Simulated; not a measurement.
Input:

Input for the program:
```yaml
crystal:
  periodic: [false, false, false]
  atoms:
    - {symbol: Ge, position_ang: [-0.25642992, -0.29291763, 0.33787889]}
    - {symbol: F, position_ang: [-0.96404876, 1.27589217, 0.24643426]}
    - {symbol: Br, position_ang: [1.96892321, -0.02045463, 0.23063232]}
    - {symbol: H, position_ang: [-0.81414704, -0.96135577, -0.80860451]}
basis:
  gaussian:
    orbitals: def2-TZVP
hamiltonian:
  xc: b3lyp
  dispersion: d3bj
total_charge: -1
relax: {f_tol: 0.002, max_steps: 150}
```

### Question
Which total energy does the run end on?

### Answer
-4751.87500 Eh (B3LYP-D3(BJ)/def2-TZVP). The basis has 133 functions. The run takes roughly 29 core-seconds.

It need not be the lowest isomer of its formula. Whether it binds its extra electron was not tested at this geometry.
